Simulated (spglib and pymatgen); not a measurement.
```
CELL_PARAMETERS angstrom
      4.26987    -2.72329     0.00000
      4.26987     2.72329     0.00000
     -0.67672     0.00000     7.59436
ATOMIC_POSITIONS crystal
  K  0.00000 0.00000 0.00000
  Cr 0.00000 0.00000 0.50000
  Cr 0.37405 0.37405 0.70517
  Cr 0.62595 0.62595 0.29483
  O  0.22463 0.22463 0.55345
  O  0.77537 0.77537 0.44655
  O  0.68288 0.68288 0.09959
  O  0.31712 0.31712 0.90041
  O  0.26507 0.76943 0.31849
  O  0.73493 0.23057 0.68151
  O  0.23057 0.73493 0.68151
  O  0.76943 0.26507 0.31849
```

Q: Find the space group, the conventional cell and the occupied Wyckoff positions.

A: Monoclinic, point group 2/m, Pearson symbol mS24; the primitive cell holds 12 atoms. Sites, in one of the equivalent choices of origin:

Space group C2/m (No. 12); a = 8.5397 Å, b = 5.4466 Å, c = 7.6245 Å, α = 90.00°, β = 95.09°, γ = 90.00°

```csv
atom,site,symmetry,x,y,z
K,2a,2/m,0.0000,0.0000,0.0000
Cr,2c,2/m,0.5000,0.5000,0.5000
Cr,4i,m,0.1260,0.5000,0.2948
O,4i,m,0.2246,0.0000,0.5534
O,4i,m,0.6829,0.0000,0.0996
O,8j,1,0.0172,0.2478,0.3185
```

The structure is the DFT-relaxed one (GGA, GGA+U or r2SCAN) of Materials Project entry mp-19335. Worked out with spglib and pymatgen to 0.01 Å.
